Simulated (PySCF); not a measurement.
Gas-phase reaction: 2 GaH₂Cl ⇌ GaHCl₂ + GaH₃

Energies from PySCF, thermal terms from the rigid-rotor harmonic-oscillator model, ideal gas at 1 bar. † marks an energy on the PBE0/def2-TZVP geometry and frequencies. CCSD(T) freezes the core. All species are closed-shell singlets. Ga: all electrons, no relativistic terms. GaH₂Cl, GaHCl₂, GaH₃: computed as isolated molecules; such fragments, hydroxides, amides, oligomers or adducts are transient or little studied in the gas. CCSD(T) isn't extrapolated to the basis-set limit; its ΔH°(298 K) is 8.4 kJ in def2-SVP and 10.8 kJ in def2-TZVPP. The harmonic model lacks anharmonicity and excited electronic states, which grow with temperature; levels with a mode under 35 cm⁻¹ are left out.

ΔH° and ΔS° at 298 K: BLYP/def2-TZVP† 15 kJ, -10 J/K; CCSD(T)/def2-TZVPP† 11 kJ, -10 J/K; M06-2X/def2-TZVP† 13 kJ, -10 J/K.

Q: With the heat capacities included, give log10 K (1 bar) at 500, 600, 1200, 1400, 1800 K from BLYP/def2-TZVP†, CCSD(T)/def2-TZVPP†, M06-2X/def2-TZVP†.

A: 
| T (K) | BLYP/def2-TZVP† | CCSD(T)/def2-TZVPP† | M06-2X/def2-TZVP† |
|---|---|---|---|
| 500 | -2.1 | -1.7 | -1.9 |
| 600 | -1.8 | -1.5 | -1.7 |
| 1200 | -1.2 | -1.0 | -1.1 |
| 1400 | -1.1 | -0.9 | -1.0 |
| 1800 | -0.9 | -0.8 | -0.9 |
